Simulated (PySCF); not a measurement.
Gas-phase reaction: SnF₄ + 3 SnCl₄ ⇌ 4 SnCl₃ + 4 F

Method: PySCF energies (xtb for GFN2) plus ideal-gas RRHO corrections (1 bar). † marks an energy on the PBE0/def2-TZVP geometry and frequencies; other levels use their own. MP2 freezes the core. Open shells (unrestricted): SnCl₃ (multiplicity 2), F (multiplicity 2); the rest are closed-shell singlets. GFN2 has no spin-polarisation term. Spin-orbit splitting is ignored; it lowers the true energy and changes the entropy of F. B3LYP is the form with VWN-RPA correlation. Sn: scalar-relativistic def2 core potential, no spin-orbit coupling. SnCl₃: computed as isolated molecules; such fragments, hydroxides, amides, oligomers or adducts are transient or little studied in the gas. MP2 isn't extrapolated to the basis-set limit.

| level | ΔH°(298 K), kJ |
|---|---|
| B3LYP/def2-TZVP† | ___ |
| GFN2-xTB | ___ |
| HF/def2-TZVP† | 1176 |
| M06-2X/def2-TZVP† | 1767 |
| MP2/def2-TZVPP† | ___ |
| PBE/def2-SVP | 1713 |
| PBE/def2-TZVP† | 1754 |
| PBE0/def2-QZVP† | 1712 |
| PBE0/def2-SVP† | ___ |
| ωB97M-V/def2-TZVP† | 1781 |
| ωB97X-V/def2-TZVP† | 1813 |

### Question
What belongs in the gaps?

### Answer

- B3LYP/def2-TZVP†, ΔH°(298 K), kJ: 1663
- GFN2-xTB, ΔH°(298 K), kJ: 1114
- MP2/def2-TZVPP†, ΔH°(298 K), kJ: 1904
- PBE0/def2-SVP†, ΔH°(298 K), kJ: 1626
